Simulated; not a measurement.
A run for the program: R-wB97M-V/def2-TZVPPD on C2H6 (SMILES CC) with ghost functions. Files ending in .json are basis or fitting sets from the Basis Set Exchange.

Input for the program:
```yaml
crystal:
  periodic: [false, false, false]
  atoms:
    - {symbol: C, position_ang: [0.26379487, 0.68417989, 3.40480582]}
    - {symbol: C, position_ang: [-0.27365849, -0.70483324, 3.73579471]}
    - {symbol: H, position_ang: [-0.45904738, 1.26332016, 2.82659436]}
    - {symbol: H, position_ang: [1.18383957, 0.62418572, 2.81998980]}
    - {symbol: H, position_ang: [0.48676387, 1.25071153, 4.31109482]}
    - {symbol: H, position_ang: [-1.19890222, -0.64548930, 4.31233511]}
    - {symbol: H, position_ang: [0.44577896, -1.27810079, 4.32368171]}
    - {symbol: H, position_ang: [-0.48474759, -1.27504958, 2.82923005]}
basis:
  gaussian:
    orbitals: def2-TZVPPD.json
    ghost_atoms:
      - {symbol: As, position_ang: [-0.01282594, -0.08954122, -0.23972559]}
      - {symbol: H, position_ang: [-0.53583125, -0.00309265, -1.67048124]}
      - {symbol: H, position_ang: [0.24337424, 1.41199377, -0.18167388]}
      - {symbol: H, position_ang: [-1.41256302, 0.06973803, 0.34269169]}
hamiltonian:
  xc: {name: wB97M-V}
scf: {lower_state_search: off}
```

Program output:

```
WARN dft: RAYON_NUM_THREADS=2 ignored (pool sized by the plan → 2); use --threads N
Functional definition: wB97M-V
these checks for a lower state are left out or cut short: stability, starts, cluster_reference, orbital_swaps, neighbouring_geometries, increment
integrals: 0.27 GiB planned
1257 factors; their error is unknown
integrals: 0.30 GiB planned
388 factors; integrals over basis functions are off by at most 3.6e-5 eV
mean field: 2.09 GiB planned
mean field evaluation 1: about -2167.8103 eV, gradient 4.0e1 eV
mean field evaluation 2: about -2169.3285 eV, gradient 3.0e1 eV
mean field evaluation 4: about -2171.3442 eV, gradient 2.7e-1 eV
mean field evaluation 8: about -2171.3270 eV, gradient 6.2e-2 eV
mean field evaluation 16: about -2171.3270 eV, gradient 4.5e-5 eV
mean field -2171.32701817 eV, -79.7947961395 hartree, gradient 1.8e-6 eV, S^2 0.000000; 0 other end points of the search recorded, 0 dependent functions left out
reference -2171.32706511 eV, -79.7947978644 hartree; 9, 9 occupied and 272, 272 virtual orbitals, 1257 factors
Total energy: -2171.32706511 eV, -79.7947978644 hartree
Checks for a lower state left out: stability, starts, cluster_reference, orbital_swaps, neighbouring_geometries, increment
```

Self-consistency was reached.

Cost: very roughly 20 core-seconds.
